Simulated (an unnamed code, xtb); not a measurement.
Reaction (SMILES): C[Si](C)(F)F [difluoro(dimethyl)silane] + 4 [H][H] (H2) → 2 C (CH4) + 2 F (HF) + [SiH4] (SiH4)
Geometries: B3LYP-D3(BJ)/def2-TZVP minima from the unnamed code.

Wanted: energy of full hydrogenation (electronic energy difference), in kcal/mol. Valence correlation only, unless marked. No spin-orbit coupling. No relativistic terms. CBS marks a two-point X^-3 extrapolation of the correlation energy; Hartree-Fock from the larger set.

```tsv
level	program	energy of full hydrogenation (kcal/mol)
GFN2-xTB	xtb	[?]
B3LYP-D4/def2-TZVPD	unnamed code + dftd4	50.7
PBE0/6-31G*	unnamed code	59.0
PBE0-D4/def2-TZVP	unnamed code + dftd4	50.5
PBE0/def2-QZVPP	unnamed code	[?]
r2SCANh-D4/def2-TZVPD	unnamed code + dftd4	55.0
r2SCAN0-D4/def2-TZVPD	unnamed code + dftd4	53.5
r2SCAN0/def2-TZVPD	unnamed code	52.6
B2PLYP-D3(BJ)/def2-TZVPD	unnamed code + dftd3	[?]
SCS-MP2/cc-pV(Q+d)Z	unnamed code	53.0
CCSD/6-31G*	unnamed code	[?]
CCSD/aug-cc-pV(D+d)Z	unnamed code	35.3
CCSD(T)/CBS(cc-pV(T+d)Z,cc-pV(Q+d)Z)	unnamed code	53.1
```

Task: Complete the blanks.

Result: 
- GFN2-xTB, energy of full hydrogenation (kcal/mol): 11.0
- PBE0/def2-QZVPP, energy of full hydrogenation (kcal/mol): 45.5
- B2PLYP-D3(BJ)/def2-TZVPD, energy of full hydrogenation (kcal/mol): 52.3
- CCSD/6-31G*, energy of full hydrogenation (kcal/mol): 69.8
